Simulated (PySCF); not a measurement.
Gas-phase reaction: CuBr + 2 H → CuH + HBr

Energies from PySCF (xtb for GFN2), thermal terms from the rigid-rotor harmonic-oscillator model, ideal gas at 1 bar. † marks an energy on the PBE0/def2-TZVP geometry and frequencies; other levels use their own. CCSD(T) freezes the core. 6-31G* has spherical d functions here. Open shells (unrestricted): H (multiplicity 2); the rest are closed-shell singlets. GFN2 has no spin-polarisation term. B3LYP is the form with VWN-RPA correlation. Br, Cu: all electrons, no relativistic terms. CCSD(T) isn't extrapolated to the basis-set limit. Warning, large T1 diagnostic: CuBr, CuH (CCSD(T)/def2-TZVPP†).

```tsv
level	ΔH°(298 K), kJ
B3LYP/6-31G*	-270
CCSD(T)/def2-TZVPP†	-302
GFN2-xTB	-499
HF/def2-TZVP†	…
PBE/def2-TZVP†	…
```

Q: Complete the blanks.

A: 
- HF/def2-TZVP†, ΔH°(298 K), kJ: -152
- PBE/def2-TZVP†, ΔH°(298 K), kJ: -306
